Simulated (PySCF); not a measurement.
Gas-phase reaction: GeCl₃ + 2 ClF → GeF₂ + 5 Cl

Computed with PySCF (xtb for GFN2) and rigid-rotor harmonic-oscillator thermochemistry at 1 bar. † marks an energy on the PBE0/def2-TZVP geometry and frequencies; other levels use their own. CCSD(T) freezes the core. 6-31G* has spherical d functions here. Open shells (unrestricted): GeCl₃ (multiplicity 2), Cl (multiplicity 2, electronic degeneracy 6); the rest are closed-shell singlets. GFN2 has no spin-polarisation term. Spin-orbit splitting is ignored; it lowers the true energy and changes the entropy of Cl. B3LYP is the form with VWN-RPA correlation. Ge: all electrons, no relativistic terms. GeCl₃: computed as isolated molecules; such fragments, hydroxides, amides, oligomers or adducts are transient or little studied in the gas. CCSD(T) isn't extrapolated to the basis-set limit. The harmonic model lacks anharmonicity and excited electronic states, which grow with temperature; levels with a mode under 35 cm⁻¹ are left out.

| level | ΔE electronic, kJ | ΔH°(298 K), kJ | ΔS°(298 K), J/K | ΔG°(800 K), kJ |
|---|---|---|---|---|
| B3LYP/6-31G* | 364 | 362 | 337 | 90 |
| B3LYP/def2-TZVP† | 401 | 399 | 341 | 123 |
| BLYP/def2-TZVP† | 419 | 417 | 341 | 141 |
| CCSD(T)/def2-SVP† | 294 | 291 | 341 | 16 |
| GFN2-xTB | 525 | 523 | 334 | 253 |
| PBE/def2-SVP | 500 | 499 | 336 | 227 |
| PBE/def2-TZVP† | 527 | 525 | 341 | 249 |
| r2SCAN/def2-TZVP† | 482 | 480 | 341 | 204 |
| ωB97M-V/def2-TZVP† | 468 | 466 | 341 | 190 |
| ωB97X-V/def2-TZVP† | 455 | 453 | 341 | 177 |
ΔH° is lowest at CCSD(T)/def2-SVP† and highest at PBE/def2-TZVP†. No reference value is set beside these.
